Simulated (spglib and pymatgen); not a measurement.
**SmSb2Pd structure problem**

Space group P4/nmm, origin choice 1 (No. 129); a = b = 4.469 Å, c = 9.747 Å, α = β = γ = 90.00°

| atom | site | symmetry | x | y | z |
|---|---|---|---|---|---|
| Sm | 2c | 4mm | 0.5000 | 0.0000 | 0.2510 |
| Sb | 2a | -4m2 | 0.0000 | 0.0000 | 0.0000 |
| Sb | 2c | 4mm | 0.0000 | 0.5000 | 0.3468 |
| Pd | 2b | -4m2 | 0.5000 | 0.5000 | 0.5000 |

**Question.** List the spots of the zero-order Laue zone for the beam along [111].

**Answer.** one of each Friedel pair, out to 0.75 1/Å (kinematic intensities, thin crystal, no double diffraction; above 0.5 % of the strongest):

| hkl | g (1/Å) | d (Å) | I (%) |
|---|---|---|---|
| 1 0 -1 | 0.246 | 4.062 | 1.8 |
| 0 1 -1 | 0.246 | 4.062 | 1.8 |
| 1 -1 0 | 0.316 | 3.160 | 1.1 |
| 1 1 -2 | 0.377 | 2.651 | 100 |
| 2 0 -2 | 0.492 | 2.031 | 1.1 |
| 0 2 -2 | 0.492 | 2.031 | 1.1 |
| 2 -1 -1 | 0.511 | 1.958 | 0.5 |
| 1 -2 1 | 0.511 | 1.958 | 0.5 |
| 2 1 -3 | 0.587 | 1.702 | 8.0 |
| 1 2 -3 | 0.587 | 1.702 | 8.0 |
| 2 -2 0 | 0.633 | 1.580 | 58 |
| 3 -1 -2 | 0.737 | 1.357 | 30 |
| 1 -3 2 | 0.737 | 1.357 | 30 |
| 3 0 -3 | 0.739 | 1.354 | 5.0 |
| 0 3 -3 | 0.739 | 1.354 | 5.0 |
| 2 2 -4 | 0.754 | 1.326 | 13 |

Coordinates from mp-1078805 of the Materials Project (computed, not measured). Worked out with spglib and pymatgen to 0.01 Å.
